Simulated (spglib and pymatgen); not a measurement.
An unreduced description of a crystal follows.

```
Nd4Ge3Rh4
1.0
   -3.52423    -7.52093     7.11768
   11.03911     9.58512    -5.28643
   -8.91533   -10.06668    16.28836
Ge Nd Rh
6 8 8
Cartesian
  1.89808  -2.95639   8.49749
 -0.32085  -1.20071   1.84961
  4.41910   0.35018   6.52339
 -1.32406  -5.41507   6.99319
 -3.30920  -7.01259  13.21660
 -1.50788  -3.90462  11.44476
 -1.78175  -6.67962  10.10148
 -6.97924 -11.31075  16.07433
 -9.89034 -13.92764  20.29275
 -1.36207  -7.12739  15.70471
  5.07326   3.01043   4.36862
  2.35578  -1.69184   5.38920
 -4.56912  -9.62627  14.18382
 -3.77219  -8.81187  17.59522
  4.48791   3.25049  -0.68953
 -3.64215  -6.47881   7.59161
 -4.29864  -8.39265  11.40878
 -7.24229 -12.56417  18.84120
  7.74040   5.62827   0.78139
 -1.09902  -5.87397  12.93784
 -0.38966  -4.10102   9.06253
  4.87266   0.02119   4.08190
```

Problem. Reduce this cell to its standard setting and name the space group.

Solution. Monoclinic, point group 2/m, Pearson symbol mS44; the primitive cell holds 22 atoms. Sites, in one of the equivalent choices of origin:

Space group C2/c (No. 15); a = 21.122 Å, b = 5.697 Å, c = 8.005 Å, α = γ = 90.00°, β = 110.04°

```
atom  site  symmetry       x       y       z
----  ----  --------  ------  ------  ------
Nd      8f         1  0.1705  0.3857  0.3985
Nd      8f         1  0.0671  0.1474  0.6693
Ge      4e         2  0.0000  0.3566  0.2500
Ge      8f         1  0.1724  0.1196  0.0602
Rh      8f         1  0.0619  0.3648  0.0170
Rh      8f         1  0.2793  0.3506  0.1840
```

Coordinates from mp-3375 of the Materials Project (computed, not measured). Analysis: spglib and pymatgen, 0.01 Å.
